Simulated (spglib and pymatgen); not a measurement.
Space group I4/mcm (No. 140); a = 5.529 Å, b = 5.529 Å, c = 7.906 Å, α = 90.00°, β = 90.00°, γ = 90.00°

```json
[
 {"atom": "Al", "site": "4b", "symmetry": "-42m", "x": "0.0000", "y": "0.5000", "z": "0.2500"},
 {"atom": "Pt", "site": "4a", "symmetry": "422", "x": "0.0000", "y": "0.0000", "z": "0.2500"},
 {"atom": "Pt", "site": "8h", "symmetry": "m.2m", "x": "0.2201", "y": "0.2799", "z": "0.0000"}
]
```

Q: Describe the stacking of atomic layers parallel to (001) and the surface mesh of an ideal cut.

A: Surface mesh 5.529 Å × 5.529 Å, angle 90.0°, area 30.57 Å². The stacking repeats (up to a lateral shift) every 3.953 Å. Layers (atoms within 0.1 Å grouped), per mesh:

| layer | height (Å) | atoms | gap to next (Å) |
|---|---|---|---|
| 1 | 0.00 | Al2 Pt2 | 1.98 |
| 2 | 1.98 | Pt4 | 1.98 |

Coordinates from mp-1080448 of the Materials Project (computed, not measured). By spglib and pymatgen, symprec 0.01 Å.
